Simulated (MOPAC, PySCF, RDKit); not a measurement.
Noncovalent pair: FH2Sb (SMILES [F][SbH2]) (first 4 atoms) with FH2Sb (SMILES [F][SbH2]); geometry from B3LYP-D3(BJ)/def2-TZVP, rigid monomers moved along the line of their centres of mass till F1···Sb6 is 4.00 Å.
(charge 0, multiplicity 1):
```csv
atom,x (Å),y (Å),z (Å)
F,1.0039,-0.0292,0.9128
Sb,-0.7070,-0.0093,-0.0477
H,-1.1484,-1.5950,0.4409
H,0.0398,-0.6568,-1.4681
F,-0.7146,0.0714,3.9550
Sb,0.9617,-0.2932,4.9074
H,1.0817,-1.9105,4.3434
H,0.0945,-0.8450,6.2995
```

Monomers are frozen at their geometry in the pair; levels with a basis set take the counterpoise correction. Rows marked so take none. RDKit's UFF carries no charges.

Rows in 3-21G carry no dispersion term and start afresh at each structure; the Pople sets are all-electron and without relativity. The state reached by PM3, PM6 isn't checked.

Codes used: MOPAC for PM3, PM6 (differences of heats of formation); PySCF for 3-21G rows; RDKit for the force fields. Values without a source in brackets are computed.

**Question.** One of these levels gives -2.52 kcal/mol for the interaction energy. Which?
A. PM6
B. PM3
C. UFF
D. HF/3-21G (no counterpoise)

**Answer.** A, PM6. The others give -0.74 (UFF), -0.16 (PM3), -5.42 (HF/3-21G (no counterpoise))
